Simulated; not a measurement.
Reaction: C4H6 (SMILES C=C1CC1) → C4H6 (SMILES C=C=CC)
Each species at its own B3LYP-D3(BJ)/def2-TZVP minimum.

Total energies in hartree. UHF or UKS for unpaired electrons; spin-orbit terms are left out. Cores are frozen in correlated methods. No relativity.

```csv
species,HF/cc-pVTZ,CCSD(T)/cc-pVTZ,HF/cc-pVQZ,CCSD(T)/cc-pVQZ,CCSD(T)/cc-pVDZ,CCSDT(Q)/cc-pVDZ
1: C4H6 (SMILES C1CC1=C),-154.94257,-155.66408,-154.95237,-155.70902,-155.50357,-155.50574
2: C4H6 (SMILES C=C=CC),-154.95666,-155.67540,-154.96658,-155.72034,-155.51482,-155.51723
```

**Question.** Work out the isomerisation energy (electronic) in kJ/mol: take Hartree-Fock from cc-pVQZ, extrapolate the CCSD(T) correlation energy as X^-3 (X = 3, 4), and add CCSDT(Q) - CCSD(T) in cc-pVDZ. 1 hartree = 2625.5 kJ/mol.

**Answer.** 
Species 1: correlation (64·(-0.75665) - 27·(-0.72151))/37 = -0.78229; step -0.00217; E1 = -154.95237 + (-0.78229) + (-0.00217) = -155.73683
Species 2: correlation (64·(-0.75376) - 27·(-0.71874))/37 = -0.77932; step -0.00241; E2 = -154.96658 + (-0.77932) + (-0.00241) = -155.74831
-1·E1 +1·E2 = -0.01148 hartree = -30.1 kJ/mol.
